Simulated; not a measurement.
Molecule: sum formula ZrOBr (charge 0, doublet). The spin state was set by rule; other spins were not relaxed. SMILES: [Zr]([Br])=[O]
Geometry: optimised at B3LYP-D3(BJ)/def2-TZVP.

Quantity: atomisation energy (electronic, to ground-state atoms), in kJ/mol. Cores are frozen in the correlated levels unless marked. UHF or UKS for open shells. No spin-orbit coupling. Frozen are the shells of the preceding noble gas and the d and f shells that filled before the atom's block. Past Kr the def2 sets carry scalar-relativistic core potentials. The coupled-cluster limit lacks core correlation, which all-electron functionals hold. CBS(X,Y): correlation extrapolated as X^-3; Hartree-Fock from the larger set. The bracket is a focal-point correction in the basis named.

```json
[
 {"level": "HF/def2-SVPD", "program": "unnamed code", "atomisation energy (kJ/mol)": "715.2"},
 {"level": "HF/def2-QZVPPD", "program": "unnamed code", "atomisation energy (kJ/mol)": "721.4"},
 {"level": "r2SCAN-D3(BJ)/def2-TZVPD", "program": "unnamed code + dftd3", "atomisation energy (kJ/mol)": "1212.9"},
 {"level": "LC-wPBE-D4/def2-TZVPD", "program": "unnamed code + dftd4", "atomisation energy (kJ/mol)": "1183.6"},
 {"level": "B2GP-PLYP-D3(BJ)/def2-TZVPD", "program": "unnamed code + dftd3", "atomisation energy (kJ/mol)": "1178.9"}
]
```

Problem. What does RI-MP2/CBS(def2-TZVPPD,def2-QZVPPD)+[CCSD(T)-MP2]/def2-TZVPPD give?

Solution. 1171.4 kJ/mol, so B2GP-PLYP-D3(BJ)/def2-TZVPD differs from it by 7.5 kJ/mol.
